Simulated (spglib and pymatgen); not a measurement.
Space group P4/mbm (No. 127); a = b = 7.6260 Å, c = 4.3673 Å, α = β = γ = 90.00°

```
atom  site  symmetry       x       y       z
----  ----  --------  ------  ------  ------
Pr      4h      m.2m  0.1807  0.3193  0.5000
In      2a     4/m..  0.0000  0.0000  0.0000
Ge      4g      m.2m  0.3838  0.1162  0.0000
```

All Ge atoms are moved by 0.15 Å along [010], the rest is kept.

**Question.** What space group results, and how do the sites split?

**Answer.** Orthorhombic, point group mm2 (order 4, from 16), Pearson symbol oP10. Geometry alone; nothing is said of energy. Sites in one of the equivalent settings:

Space group Pmc2₁ (No. 26); a = 4.367 Å, b = c = 7.626 Å, α = β = γ = 90.00°

```
atom  site  symmetry       x       y       z
----  ----  --------  ------  ------  ------
Pr      2b       m..  0.5000  0.0693  0.8193
Pr      2b       m..  0.5000  0.4307  0.1807
In      2a       m..  0.0000  0.7500  0.0000
Ge      2a       m..  0.0000  0.1338  0.1359
Ge      2a       m..  0.0000  0.6338  0.4034
```

Structure: Materials Project mp-20715, relaxed with DFT. (spglib and pymatgen; tolerance 0.01 Å.)
